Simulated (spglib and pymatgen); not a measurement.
## LiNdSn: one structure

```
CELL_PARAMETERS angstrom
      9.55338     0.00000     0.00000
     -4.77669     8.27347     0.00000
      0.00000     0.00000     7.68041
ATOMIC_POSITIONS crystal
  Li 0.33308 0.16654 0.78833
  Li 0.16654 0.33308 0.28833
  Li 0.83346 0.16654 0.78833
  Li 0.66692 0.83346 0.28833
  Li 0.83346 0.66692 0.78833
  Li 0.16654 0.83346 0.28833
  Li 0.66667 0.33333 0.16083
  Li 0.33333 0.66667 0.66083
  Nd 0.02597 0.51299 0.99555
  Nd 0.51299 0.02597 0.49555
  Nd 0.48701 0.51299 0.99555
  Nd 0.97403 0.48701 0.49555
  Nd 0.48702 0.97403 0.99555
  Nd 0.51299 0.48702 0.49555
  Nd 0.00000 0.00000 0.00291
  Nd 0.00000 0.00000 0.50291
  Sn 0.33462 0.16731 0.22869
  Sn 0.16731 0.33462 0.72869
  Sn 0.83269 0.16731 0.22869
  Sn 0.66538 0.83269 0.72869
  Sn 0.83269 0.66538 0.22869
  Sn 0.16731 0.83269 0.72869
  Sn 0.66667 0.33333 0.76951
  Sn 0.33333 0.66667 0.26951
```

Question: Give the reciprocal lattice vectors (with 2π) and the volume of the Brillouin zone.

Answer: rows in 1/Å:
```
0.6577  0.3797  0.0000
0.0000  0.7594  0.0000
0.0000  0.0000  0.8181
```

Zone volume 0.4086 Å⁻³.

Question: Reduce the Γ-centred 6×6×6 Monkhorst–Pack mesh by symmetry and time reversal: how many points are left?

Answer: 28 of 216.

Structure: Materials Project mp-1191015, relaxed with DFT. (spglib and pymatgen; tolerance 0.01 Å.)
